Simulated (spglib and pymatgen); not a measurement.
**CuI in Pc**

Space group Pc (No. 7); a = 4.2860 Å, b = 8.5775 Å, c = 7.4248 Å, α = 90.00°, β = 125.22°, γ = 90.00°

```json
[
 {"atom": "Cu", "site": "2a", "symmetry": "1", "x": "0.7130", "y": "0.6230", "z": "0.2763"},
 {"atom": "Cu", "site": "2a", "symmetry": "1", "x": "0.7496", "y": "0.1297", "z": "0.2606"},
 {"atom": "I", "site": "2a", "symmetry": "1", "x": "0.9670", "y": "0.6263", "z": "0.0221"},
 {"atom": "I", "site": "2a", "symmetry": "1", "x": "0.9974", "y": "0.1234", "z": "0.0139"}
]
```

Q: Generate every atomic position in the conventional cell.

A: 8 atoms, in fractional coordinates:

```tsv
atom	x	y	z
Cu	0.7130	0.3770	0.7763
Cu	0.7130	0.6230	0.2763
Cu	0.7496	0.1297	0.2606
Cu	0.7496	0.8703	0.7606
I	0.9670	0.3737	0.5221
I	0.9670	0.6263	0.0221
I	0.9974	0.1234	0.0139
I	0.9974	0.8766	0.5139
```

Structure: Materials Project mp-673245, relaxed with DFT. Analysis: spglib and pymatgen, 0.01 Å.
